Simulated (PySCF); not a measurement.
ReO₃Cl, SMILES [O]=[Re](=[O])([Cl])=[O], multiplicity 1. Atoms are numbered in the order given.

```xyz
5

Re     0.0000     0.0000    -0.2095
O     -1.3752    -0.7940    -0.7899
O      0.0000     1.5879    -0.7899
O      1.3752    -0.7940    -0.7899
Cl     0.0000     0.0000     2.0392
```

Coordinates come from a PBE0-D3(BJ)/def2-SVP optimisation. The multiplicity is an assumed one; other spin states were not compared. The isomer is the one that the SMILES or the coordinates give; other isomers of the formula were not compared. The def2 effective core potentials stand for the cores of Re; spin–orbit coupling is left out.

Calculation: PySCF with TDA-LC-ωPBE/def2-SVPD.

Vertical excitations; the highest root listed may be one member of a degenerate set. Isolated molecule, no solvent. State labels are in the subgroup Cs.

Computed UV-visible absorptions:
```tsv
state	symmetry	energy (eV)	λ (nm)	f	main pairs
S1	A"	4.74	261	0.000	HOMO→LUMO+1, HOMO−1→LUMO+1, HOMO−2→LUMO (degenerate set)
S2	A'	4.74	261	0.000	HOMO→LUMO, HOMO−2→LUMO+1, HOMO−1→LUMO (degenerate set)
S3	A"	5.13	242	0.000	HOMO−2→LUMO 38 %, HOMO−1→LUMO+1 38 %, HOMO−3→LUMO 8 %, HOMO−4→LUMO+1 8 %
S4	A'	5.19	239	0.015	HOMO−2→LUMO+1 37 %, HOMO−1→LUMO 37 %, HOMO−4→LUMO 12 %, HOMO−3→LUMO+1 12 %
S5	A"	5.51	225	0.006	HOMO−5→LUMO, HOMO→LUMO+1, HOMO−2→LUMO, HOMO−1→LUMO+1 (degenerate set)
S6	A'	5.51	225	0.006	HOMO−5→LUMO+1, HOMO→LUMO, HOMO−1→LUMO, HOMO−2→LUMO+1 (degenerate set)
S7	A"	5.84	212	0.000	HOMO→LUMO+2 86 %
S8	A"	6.02	206	0.001	HOMO−1→LUMO+2, HOMO−5→LUMO (degenerate set)
S9	A'	6.02	206	0.001	HOMO−2→LUMO+2, HOMO−5→LUMO+1 (degenerate set)
S10	A"	6.31	196	0.000	HOMO−4→LUMO+1 41 %, HOMO−3→LUMO 41 %
T1	A"	4.32	287	0	HOMO→LUMO+1 (degenerate set)
T2	A'	4.32	287	0	HOMO→LUMO (degenerate set)
T3	A'	4.39	282	0	HOMO−1→LUMO 42 %, HOMO−2→LUMO+1 42 %
T4	A'	4.41	281	0	HOMO−2→LUMO+1 33 %, HOMO−1→LUMO 33 %, HOMO−5→LUMO+1 10 %, HOMO−3→LUMO+1 5 %
```
Triplets are in the Tamm–Dancoff approximation.
